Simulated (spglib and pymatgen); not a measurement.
```
CELL_PARAMETERS angstrom
     -2.68956     5.39594     6.46364
      2.68956    -5.39594     6.46364
      2.68956     5.39594    -6.46364
ATOMIC_POSITIONS crystal
  Rb 0.12372 0.75861 0.88233
  Rb 0.87628 0.24139 0.11767
  Rb 0.37628 0.25861 0.63489
  Rb 0.62372 0.74139 0.36511
  Co 0.25000 0.75000 0.50000
  Co 0.75000 0.25000 0.50000
  Co 0.50316 0.25000 0.25316
  Co 0.49684 0.75000 0.74684
  Co 0.99684 0.25000 0.74684
  Co 0.00316 0.75000 0.25316
  S  0.53938 0.91474 0.12458
  S  0.46062 0.08526 0.87542
  S  0.79016 0.41480 0.87542
  S  0.20984 0.58520 0.12458
  S  0.96062 0.08520 0.37536
  S  0.03938 0.91480 0.62464
  S  0.70984 0.58526 0.62464
  S  0.29016 0.41474 0.37536
```

Problem. Give the reciprocal lattice vectors (with 2π) and the volume of the Brillouin zone.

Solution. rows in 1/Å:
```
0.0000  0.5822  0.4860
1.1681  0.0000  0.4860
1.1681  0.5822  0.0000
```

Zone volume 0.6611 Å⁻³.

Problem. Reduce the Γ-centred 6×6×6 Monkhorst–Pack mesh by symmetry and time reversal: how many points are left?

Solution. 46 of 216.

Problem. Which high-symmetry points and path would a band plot use?

Solution. This is not unique; one that fits is the path of Hinuma et al. (seekpath, lattice type oI1): Γ–X, X–F_2, Σ_0–Γ, Γ–Y_0, U_0–X, Γ–R, R–W, W–S, S–Γ, Γ–T, T–W.

```csv
point,k1,k2,k3
Γ,0.0000,0.0000,0.0000
X,0.5000,0.5000,-0.5000
F_2,0.2933,0.7067,-0.2933
Σ_0,-0.2933,0.2933,0.2933
Y_0,0.4242,-0.4242,0.4242
U_0,0.5758,0.4242,-0.4242
R,0.0000,0.5000,0.0000
W,0.2500,0.2500,0.2500
S,0.5000,0.0000,0.0000
T,0.0000,0.0000,0.5000
```

Structure: Materials Project mp-1179796, relaxed with DFT. Analysis: spglib and pymatgen, 0.01 Å.
